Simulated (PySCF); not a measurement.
Gas-phase reaction: 2 InBr + 4 HBr + 2 C₃H₇ (n-propyl) = 2 In(CH₃)₃ + 3 Br₂

Method: PySCF energies plus ideal-gas RRHO corrections (1 bar). † marks an energy on the PBE0/def2-TZVP geometry and frequencies; other levels use their own. MP2 and CCSD(T) freeze the core. Open shells (unrestricted): C₃H₇ (n-propyl) (multiplicity 2); the rest are closed-shell singlets. In: scalar-relativistic def2 core potential, no spin-orbit coupling. Br: all electrons, no relativistic terms. MP2 isn't extrapolated to the basis-set limit. CCSD(T) isn't extrapolated to the basis-set limit.

```csv
level,"ΔH°(298 K), kJ"
CCSD(T)/def2-SVP†,393
HF/def2-TZVP†,___
M06-2X/def2-TZVP†,___
MP2/def2-TZVPP†,273
PBE/def2-SVP,326
PBE/def2-TZVP†,268
PBE0/def2-TZVP,___
r2SCAN/def2-TZVP†,309
LDA/def2-TZVP†,182
ωB97M-V/def2-TZVP†,___
```

Some entries are withheld; supply them.


- HF/def2-TZVP†, ΔH°(298 K), kJ: 521
- M06-2X/def2-TZVP†, ΔH°(298 K), kJ: 270
- PBE0/def2-TZVP, ΔH°(298 K), kJ: 294
- ωB97M-V/def2-TZVP†, ΔH°(298 K), kJ: 254
